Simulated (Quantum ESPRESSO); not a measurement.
**HoSi3Ir: parallel moments in the primitive cell**

Aim: the moments that HoSi3Ir holds when they start parallel.

Method: PBE with U = 3.6 eV on Ho f (atomic projectors); plane waves with SSSP 1.3 efficiency PBE potentials, no spin-orbit coupling, in Quantum ESPRESSO 7.5.

### Step 1. Starting point

The structure is tetragonal, space group I4mm (No. 107). Conventional cell: a = 4.159 Å, b = 4.159 Å, c = 9.776 Å, α = 90.00°, β = 90.00°, γ = 90.00°. Nearest to Ho lie 12 Si at 3.05 to 3.34 Å and 5 Ir at 3.30 to 3.38 Å. Nearest to Si lie 1 Ir at 2.32 Å and 4 Si at 2.54 Å and 4 Ho at 3.05 Å. Nearest to Si lie 2 Ir at 2.36 Å and 6 Si at 2.54 to 2.94 Å and 4 Ho at 3.08 to 3.34 Å. Nearest to Ir lie 5 Si at 2.32 to 2.36 Å and 5 Ho at 3.30 to 3.38 Å. Farther neighbours are not listed.

The cell comes from Materials Project 2023-11-01, a database of computed structures, and need not be the stable phase.

### Step 2. Run 1, typed as ferro +

The signs are those of the starting moments on the seeded atoms, the atoms that are given a moment.

pw.in reads:

```
&CONTROL
  calculation = 'scf'
  prefix = 'pwscf'
  outdir = './tmp'
  pseudo_dir = './pseudo'
  disk_io = 'nowf'
/
&SYSTEM
  ibrav = 0
  celldm(1) = 8
  nat = 5
  ntyp = 3
  ecutwfc = 45
  ecutrho = 360
  nbnd = 35
  occupations = 'smearing'
  smearing = 'fd'
  degauss = 0.00073499
  nspin = 2
  starting_magnetization(1) = 0.1905
  starting_magnetization(2) = 0
  starting_magnetization(3) = 0
/
&ELECTRONS
  conv_thr = 5d-07
  electron_maxstep = 150
  mixing_beta = 0.3
/
ATOMIC_SPECIES
Ho    164.9303 Ho.paw.z_21.atompaw.wentzcovitch.v1.2.upf
Si     28.0850 Si.pbe-n-rrkjus_psl.1.0.0.UPF
Ir    192.2170 Ir_pbe_v1.2.uspp.F.UPF
CELL_PARAMETERS alat
  -0.4911703388672    0.4911703388672    1.1546755532184
   0.4911703388672   -0.4911703388672    1.1546755532184
   0.4911703388672    0.4911703388672   -1.1546755532184
ATOMIC_POSITIONS crystal
Ho      0.9976831800    0.9976831800    0.0000000000
Si      0.4144688600    0.4144688600    0.0000000000
Si      0.2651092200    0.7651092200    0.5000000000
Si      0.7651092200    0.2651092200    0.5000000000
Ir      0.6516305300    0.6516305300    0.0000000000
K_POINTS automatic
10 10 10 0 0 0
HUBBARD {atomic}
U Ho-4f 3.6000
```

Command:

```console
> OMP_NUM_THREADS=1 mpirun -n 4 pw.x -nk 4 -in pw.in > pw.out
```

The program printed:

```text
Program PWSCF v.7.5 starts

     file Ho.paw.z_21.atompaw.wentzcovitch.v1.2.upf: wavefunction(s)  6S 0P 5D 0D 4F 0F renormalized
     Message from routine setup:
     using ibrav=0 with symmetry is DISCOURAGED, use correct ibrav instead

     K-points division:     npool     =       4
     Subspace diagonalization in iterative solution of the eigenvalue problem:

     G-vector sticks info
     --------------------
     sticks:   dense  smooth     PW     G-vecs:    dense   smooth      PW
     Sum        2951    1465    507                65883    23227    4727

     Using Slab Decomposition

     bravais-lattice index     =            0
     lattice parameter (alat)  =       8.0000  a.u.
     unit-cell volume          =     570.4981 (a.u.)^3
     number of atoms/cell      =            5
     number of atomic types    =            3
     number of electrons       =        48.00
     number of Kohn-Sham states=           35
     kinetic-energy cutoff     =      45.0000  Ry
     charge density cutoff     =     360.0000  Ry
     scf convergence threshold =      5.0E-07
     mixing beta               =       0.3000
     number of iterations used =            8  plain     mixing
     Exchange-correlation= SLA  PW   PBE  PBE
                           (   1   4   3   4   0   0   0)
     Hubbard projectors: atomic
     Hubbard parameters of DFT+U (Dudarev formulation) in eV:
     U(Ho-4f) =  3.6000

     Internal variables: lda_plus_u =T, lda_plus_u_kind = 0

     Internal variables: orbital_resolved =F, hub_pot_fix =F, apply_U = F

     celldm(1)=   8.000000  celldm(2)=   0.000000  celldm(3)=   0.000000
     celldm(4)=   0.000000  celldm(5)=   0.000000  celldm(6)=   0.000000

     crystal axes: (cart. coord. in units of alat)
               a(1) = (  -0.491170   0.491170   1.154676 )
               a(2) = (   0.491170  -0.491170   1.154676 )
               a(3) = (   0.491170   0.491170  -1.154676 )

     reciprocal axes: (cart. coord. in units 2 pi/alat)
               b(1) = (  0.000000  1.017977  0.433022 )
               b(2) = (  1.017977  0.000000  0.433022 )
               b(3) = (  1.017977  1.017977  0.000000 )

     PseudoPot. # 1 for Ho read from file:
     Ho.paw.z_21.atompaw.wentzcovitch.v1.2.upf
     Pseudo is Projector augmented-wave + core cor, Zval = 21.0
     Generated using ATOMPAW code
     Shape of augmentation charge: BESSEL
     Using radial grid of 1114 points,  8 beta functions with:
                l(1) =   0
                l(2) =   0
                l(3) =   1
                l(4) =   1
                l(5) =   2
                l(6) =   2
                l(7) =   3
                l(8) =   3
     Q(r) pseudized with 0 coefficients

     PseudoPot. # 2 for Si read from file:
     Si.pbe-n-rrkjus_psl.1.0.0.UPF
     Pseudo is Ultrasoft + core correction, Zval =  4.0
     Generated using "atomic" code by A. Dal Corso  v.5.1
     Using radial grid of 1141 points,  6 beta functions with:
                l(1) =   0
                l(2) =   0
                l(3) =   1
                l(4) =   1
                l(5) =   2
                l(6) =   2
     Q(r) pseudized with 0 coefficients

     PseudoPot. # 3 for Ir read from file:
     Ir_pbe_v1.2.uspp.F.UPF
     Pseudo is Ultrasoft + core correction, Zval = 15.0
     Generated by new atomic code, or converted to UPF format
     Using radial grid of  983 points,  7 beta functions with:
                l(1) =   0
                l(2) =   0
                l(3) =   1
                l(4) =   1
                l(5) =   1
                l(6) =   2
                l(7) =   2
     Q(r) pseudized with  8 coefficients,  rinner =    1.400   1.400   1.400
                                                       1.400   1.400

     atomic species   valence    mass     pseudopotential
     Ho               21.00   164.93030     Ho( 1.00)
     Si                4.00    28.08500     Si( 1.00)
     Ir               15.00   192.21700     Ir( 1.00)

     Starting magnetic structure
     atomic species   magnetization
     Ho              0.191
     Si              0.000
     Ir              0.000

      8 Sym. Ops. (no inversion) found

   Cartesian axes

     site n.     atom                  positions (alat units)
         1        Ho     tau(   1) = (  -0.0000000  -0.0000000   2.3040008  )
         2        Si     tau(   2) = (  -0.0000000  -0.0000000   0.9571541  )
         3        Si     tau(   3) = (   0.4911703  -0.0000000   0.6122303  )
         4        Si     tau(   4) = (  -0.0000000   0.4911703   0.6122303  )
         5        Ir     tau(   5) = (  -0.0000000  -0.0000000   1.5048437  )

     number of k points=   102  Fermi-Dirac smearing, width (Ry)=  0.0007

     Number of k-points >= 100: set verbosity='high' to print them.

     Dense  grid:    65883 G-vectors     FFT dimensions: (  72,  72,  72)

     Smooth grid:    23227 G-vectors     FFT dimensions: (  48,  48,  48)

     Generating pointlists ...
     new r_m :   0.2973 (alat units)  2.3784 (a.u.) for type    1
     new r_m :   0.2259 (alat units)  1.8074 (a.u.) for type    2
     new r_m :   0.2259 (alat units)  1.8074 (a.u.) for type    3

     Initial potential from superposition of free atoms

     starting charge      47.4940, renormalised to      48.0000

     negative rho (up, down):  1.828E-01 1.829E-01

     STARTING HUBBARD OCCUPATIONS:

     =================== HUBBARD OCCUPATIONS ===================
     ------------------------ ATOM    1 ------------------------
     Tr[ns(  1)] (up, down, total) =   7.00000  3.00000 10.00000
     Atomic magnetic moment for atom   1 =   4.00000
     [... lines left out ...]
     Number of occupied Hubbard levels =   10.0000

     Atomic wfc used for Hubbard projectors are NOT orthogonalized

     Starting wfcs are   56 randomized atomic wfcs
     Checking if some PAW data can be deallocated...

     Self-consistent Calculation

     iteration #  1     ecut=    45.00 Ry     beta= 0.30
     Davidson diagonalization with overlap
     ethr =  1.00E-02,  avg # of iterations =  3.6

     =================== HUBBARD OCCUPATIONS ===================
     ------------------------ ATOM    1 ------------------------
     Tr[ns(  1)] (up, down, total) =   7.01456  3.28523 10.29980
     Atomic magnetic moment for atom   1 =   3.72933
     [... lines left out ...]
     Number of occupied Hubbard levels =   10.2998

     negative rho (up, down):  1.675E-01 1.677E-01

     total energy              =   -1045.31063683 Ry
     estimated scf accuracy    <       1.39150983 Ry

     total magnetization       =     3.84 Bohr mag/cell
     absolute magnetization    =     3.98 Bohr mag/cell

     iteration #  2     ecut=    45.00 Ry     beta= 0.30
     Davidson diagonalization with overlap
     ethr =  2.90E-03,  avg # of iterations =  2.0

     negative rho (up, down):  1.673E-01 1.674E-01

     total energy              =   -1045.69709143 Ry
     estimated scf accuracy    <       0.45066024 Ry

     total magnetization       =     3.51 Bohr mag/cell
     absolute magnetization    =     3.57 Bohr mag/cell

     iteration #  3     ecut=    45.00 Ry     beta= 0.30
     Davidson diagonalization with overlap
     ethr =  9.39E-04,  avg # of iterations =  1.7

     negative rho (up, down):  1.668E-01 1.670E-01

     total energy              =   -1045.75504934 Ry
     estimated scf accuracy    <       0.30312522 Ry

     total magnetization       =     4.07 Bohr mag/cell
     absolute magnetization    =     4.14 Bohr mag/cell

     [... further iterations left out ...]

     iteration # 14     ecut=    45.00 Ry     beta= 0.30
     Davidson diagonalization with overlap
     ethr =  3.99E-08,  avg # of iterations =  1.5

     negative rho (up, down):  1.587E-01 1.585E-01

     total energy              =   -1045.89481746 Ry
     estimated scf accuracy    <       0.00002845 Ry

     total magnetization       =     3.86 Bohr mag/cell
     absolute magnetization    =     3.92 Bohr mag/cell

     iteration # 15     ecut=    45.00 Ry     beta= 0.30
     Davidson diagonalization with overlap
     ethr =  3.99E-08,  avg # of iterations =  3.1

     negative rho (up, down):  1.587E-01 1.585E-01

     total energy              =   -1045.89484567 Ry
     estimated scf accuracy    <       0.00000898 Ry

     total magnetization       =     3.86 Bohr mag/cell
     absolute magnetization    =     3.92 Bohr mag/cell

     iteration # 16     ecut=    45.00 Ry     beta= 0.30
     Davidson diagonalization with overlap
     ethr =  1.87E-08,  avg # of iterations =  1.2

     negative rho (up, down):  1.587E-01 1.585E-01

     total energy              =   -1045.89484584 Ry
     estimated scf accuracy    <       0.00000322 Ry

     total magnetization       =     3.86 Bohr mag/cell
     absolute magnetization    =     3.93 Bohr mag/cell

     iteration # 17     ecut=    45.00 Ry     beta= 0.30
     Davidson diagonalization with overlap
     ethr =  6.71E-09,  avg # of iterations =  1.1

     negative rho (up, down):  1.587E-01 1.585E-01

     Magnetic moment per site  (integrated on atomic sphere of radius R)
     atom   1 (R=0.297)  charge= 18.7983  magn=  3.8593
     atom   2 (R=0.226)  charge=  1.7775  magn= -0.0037
     atom   3 (R=0.226)  charge=  1.7432  magn= -0.0041
     atom   4 (R=0.226)  charge=  1.7432  magn= -0.0041
     atom   5 (R=0.226)  charge= 11.4361  magn=  0.0011

     End of self-consistent calculation

     =================== HUBBARD OCCUPATIONS ===================
     ------------------------ ATOM    1 ------------------------
     Tr[ns(  1)] (up, down, total) =   7.02570  3.21413 10.23983
     Atomic magnetic moment for atom   1 =   3.81157
     [... lines left out ...]
     Number of occupied Hubbard levels =   10.2398

     Number of k-points >= 100: set verbosity='high' to print the bands.

     the Fermi energy is    14.4828 ev

!    total energy              =   -1045.89484631 Ry
     estimated scf accuracy    <       0.00000008 Ry
     smearing contrib. (-TS)   =      -0.00006308 Ry
     internal energy E=F+TS    =   -1045.89478322 Ry

     The total energy is F=E-TS. E is the sum of the following terms:
     one-electron contribution =    -266.82785927 Ry
     hartree contribution      =     156.23785157 Ry
     xc contribution           =     -99.75228969 Ry
     ewald contribution        =    -350.52907761 Ry
     Hubbard energy            =       0.02011379 Ry
     one-center paw contrib.   =    -485.04352201 Ry

     total magnetization       =     3.86 Bohr mag/cell
     absolute magnetization    =     3.93 Bohr mag/cell

     convergence has been achieved in  17 iterations

=------------------------------------------------------------------------------=
   JOB DONE.
=------------------------------------------------------------------------------=
```

Wall time 6.3 min (4 MPI ranks of Intel Xeon Platinum 8375C at 2.90GHz (Ice Lake), shared host); peak memory 1.5 GiB.

Spin moment in the atom's sphere by atom:

| atom | spin moment in the atom's sphere (μB) |
| --- | --- |
| Ho1 | 3.86 |
| Si2 | 0.00 |
| Si3 | 0.00 |
| Si4 | 0.00 |
| Ir5 | 0.00 |

This step gave:

```
smearing term TS       : 8.58e-4 eV
magnetization          : 3.862 μB
absolute magnetization : 3.928 μB
final state            : ferromagnetic
```

### Step 3. Run 2, typed as no spin polarisation

pw.in, as its differences from that of step 2:

```diff
@@ -14,3 +14,3 @@
   ecutrho = 360
-  nbnd = 35
+  nbnd = 33
   occupations = 'smearing'
@@ -18,6 +18,2 @@
   degauss = 0.00073499
-  nspin = 2
-  starting_magnetization(1) = 0.1905
-  starting_magnetization(2) = 0
-  starting_magnetization(3) = 0
 /
```

The program printed:

```text
[banner, memory and clock lines left out]
Program PWSCF v.7.5 starts

     file Ho.paw.z_21.atompaw.wentzcovitch.v1.2.upf: wavefunction(s)  6S 0P 5D 0D 4F 0F renormalized
     Message from routine setup:
     using ibrav=0 with symmetry is DISCOURAGED, use correct ibrav instead

     bravais-lattice index     =            0
     lattice parameter (alat)  =       8.0000  a.u.
     unit-cell volume          =     570.4981 (a.u.)^3
     number of atoms/cell      =            5
     number of atomic types    =            3
     number of electrons       =        48.00
     number of Kohn-Sham states=           33
     kinetic-energy cutoff     =      45.0000  Ry
     charge density cutoff     =     360.0000  Ry
     scf convergence threshold =      5.0E-07
     mixing beta               =       0.3000
     number of iterations used =            8  plain     mixing
     Exchange-correlation= SLA  PW   PBE  PBE
                           (   1   4   3   4   0   0   0)
     Hubbard projectors: atomic
     Hubbard parameters of DFT+U (Dudarev formulation) in eV:
     U(Ho-4f) =  3.6000

     Internal variables: lda_plus_u =T, lda_plus_u_kind = 0

     Internal variables: orbital_resolved =F, hub_pot_fix =F, apply_U = F

     celldm(1)=   8.000000  celldm(2)=   0.000000  celldm(3)=   0.000000
     celldm(4)=   0.000000  celldm(5)=   0.000000  celldm(6)=   0.000000

     crystal axes: (cart. coord. in units of alat)
               a(1) = (  -0.491170   0.491170   1.154676 )
               a(2) = (   0.491170  -0.491170   1.154676 )
               a(3) = (   0.491170   0.491170  -1.154676 )

     reciprocal axes: (cart. coord. in units 2 pi/alat)
               b(1) = (  0.000000  1.017977  0.433022 )
               b(2) = (  1.017977  0.000000  0.433022 )
               b(3) = (  1.017977  1.017977  0.000000 )

     PseudoPot. # 1 for Ho read from file:
     Ho.paw.z_21.atompaw.wentzcovitch.v1.2.upf
     Pseudo is Projector augmented-wave + core cor, Zval = 21.0

     PseudoPot. # 2 for Si read from file:
     Si.pbe-n-rrkjus_psl.1.0.0.UPF
     Pseudo is Ultrasoft + core correction, Zval =  4.0

     PseudoPot. # 3 for Ir read from file:
     Ir_pbe_v1.2.uspp.F.UPF
     Pseudo is Ultrasoft + core correction, Zval = 15.0

     atomic species   valence    mass     pseudopotential
     Ho               21.00   164.93030     Ho( 1.00)
     Si                4.00    28.08500     Si( 1.00)
     Ir               15.00   192.21700     Ir( 1.00)

      8 Sym. Ops. (no inversion) found

   Cartesian axes

     site n.     atom                  positions (alat units)
         1        Ho     tau(   1) = (  -0.0000000  -0.0000000   2.3040008  )
         2        Si     tau(   2) = (  -0.0000000  -0.0000000   0.9571541  )
         3        Si     tau(   3) = (   0.4911703  -0.0000000   0.6122303  )
         4        Si     tau(   4) = (  -0.0000000   0.4911703   0.6122303  )
         5        Ir     tau(   5) = (  -0.0000000  -0.0000000   1.5048437  )

     number of k points=   102  Fermi-Dirac smearing, width (Ry)=  0.0007

     Number of k-points >= 100: set verbosity='high' to print them.

     Dense  grid:    65883 G-vectors     FFT dimensions: (  72,  72,  72)

     Smooth grid:    23227 G-vectors     FFT dimensions: (  48,  48,  48)

     Initial potential from superposition of free atoms

     starting charge      47.4940, renormalised to      48.0000

     negative rho (up, down):  3.656E-01 0.000E+00

     STARTING HUBBARD OCCUPATIONS:

     =================== HUBBARD OCCUPATIONS ===================
     ------------------------ ATOM    1 ------------------------
     Tr[ns(  1)] =  10.00000
     [... lines left out ...]
     Number of occupied Hubbard levels =   10.0000

     Atomic wfc used for Hubbard projectors are NOT orthogonalized

     Starting wfcs are   56 randomized atomic wfcs
     Checking if some PAW data can be deallocated...

     Self-consistent Calculation

     iteration #  1     ecut=    45.00 Ry     beta= 0.30
     Davidson diagonalization with overlap
     ethr =  1.00E-02,  avg # of iterations =  2.9

     =================== HUBBARD OCCUPATIONS ===================
     ------------------------ ATOM    1 ------------------------
     Tr[ns(  1)] =  13.53774
     [... lines left out ...]
     Number of occupied Hubbard levels =   13.5377

     negative rho (up, down):  3.269E-01 0.000E+00

     total energy              =   -1040.75569904 Ry
     estimated scf accuracy    <       7.99712731 Ry

     iteration #  2     ecut=    45.00 Ry     beta= 0.30
     Davidson diagonalization with overlap
     ethr =  1.00E-02,  avg # of iterations =  4.5

     negative rho (up, down):  3.315E-01 0.000E+00

     total energy              =   -1044.22562699 Ry
     estimated scf accuracy    <     102.50262568 Ry

     [... further iterations left out ...]

     iteration # 18     ecut=    45.00 Ry     beta= 0.30
     Davidson diagonalization with overlap
     ethr =  1.37E-08,  avg # of iterations =  1.4

     negative rho (up, down):  3.176E-01 0.000E+00

     total energy              =   -1045.54731463 Ry
     estimated scf accuracy    <       0.00000469 Ry

     iteration # 19     ecut=    45.00 Ry     beta= 0.30
     Davidson diagonalization with overlap
     ethr =  9.76E-09,  avg # of iterations =  1.0

     negative rho (up, down):  3.176E-01 0.000E+00

     End of self-consistent calculation

     =================== HUBBARD OCCUPATIONS ===================
     ------------------------ ATOM    1 ------------------------
     Tr[ns(  1)] =  10.72678
     [... lines left out ...]
     Number of occupied Hubbard levels =   10.7268

     Number of k-points >= 100: set verbosity='high' to print the bands.

     the Fermi energy is    13.9546 ev

!    total energy              =   -1045.54731442 Ry
     estimated scf accuracy    <       0.00000029 Ry
     smearing contrib. (-TS)   =      -0.00043254 Ry
     internal energy E=F+TS    =   -1045.54688188 Ry

     The total energy is F=E-TS. E is the sum of the following terms:
     one-electron contribution =    -269.58772549 Ry
     hartree contribution      =     158.89331856 Ry
     xc contribution           =     -99.67619068 Ry
     ewald contribution        =    -350.52907761 Ry
     Hubbard energy            =       0.12498390 Ry
     one-center paw contrib.   =    -484.77219055 Ry

     convergence has been achieved in  19 iterations
```

Run time: 3.4 min. Hardware: 4 MPI ranks; peak memory 1.2 GiB; 13 min of CPU time.

Numbers from this step:

```
smearing term TS : 0.005885 eV
final state      : non-magnetic (no spin polarisation)
```

### Step 4. Ranking

An order is kept where moments of 0.15 μB or more survive with the typed signs; meshes match where a doubled cell samples the same k points as the first cell.

Orders:

| start | final state | typed order kept | energy over the lowest (meV a seeded atom) | largest site moment (μB) | net moment (μB a cell of the first run) | mesh matched | CPU time (s) |
| --- | --- | --- | --- | --- | --- | --- | --- |
| ferro + | ferromagnetic | yes | 0 | 3.859 | 3.862 | yes | 1504 |
| no spin polarisation | non-magnetic | - | 4728 | 0 | 0 | yes | 800.7 |

### Step 5. Occupations of the corrected shells in the lowest state

Occupations of the Hubbard shells:

| block | type | shell | spin | electrons | occupation numbers |
| --- | --- | --- | --- | --- | --- |
| 1 | Ho | 4f | up | 7.026 | 1.003 1.004 1.004 1.004 1.004 1.004 1.004 |
| 1 | Ho | 4f | down | 3.214 | 0.012 0.018 0.018 0.161 1.001 1.002 1.002 |

### Step 6. Summary of results

| Item | Value |
| --- | --- |
| state found | ferromagnetic (from ferro +) |
| largest site moment | 3.86 μB |
| state without moments (under the same U) | 4728 meV a seeded atom higher |

**Reading.** Under a U the spinless run pays the Hubbard penalty of a partly filled shell, so its energy overstates what forming the moments gains. No opposed start was run, so this says nothing of the order that the crystal takes. Open 4f shells have many stationary orbital fillings, so the state need not be the lowest, and spin-only moments miss the orbital part. The cutoff lies under the 50 Ry that these files are usually run at. In another run degenerate orbitals of a corrected shell are partly filled, so under the U its energy may be too high.

[Logs and program files are shortened in this print: banners, set-up blocks, solver, clock and traceback lines can be left out without a mark of their own.]

[Logs are printed without paths, hosts, clocks, repeated set-up lines and the standing remarks that a program may print on its own settings, such as how far it seeks lower states.]

[Hosts, paths, dates, database ids (printed as entryN), source tags and the programs' standing remarks are cut or masked in the printed files.]

[Where a cell is said to come from a database of computed structures, the database is the Materials Project.]
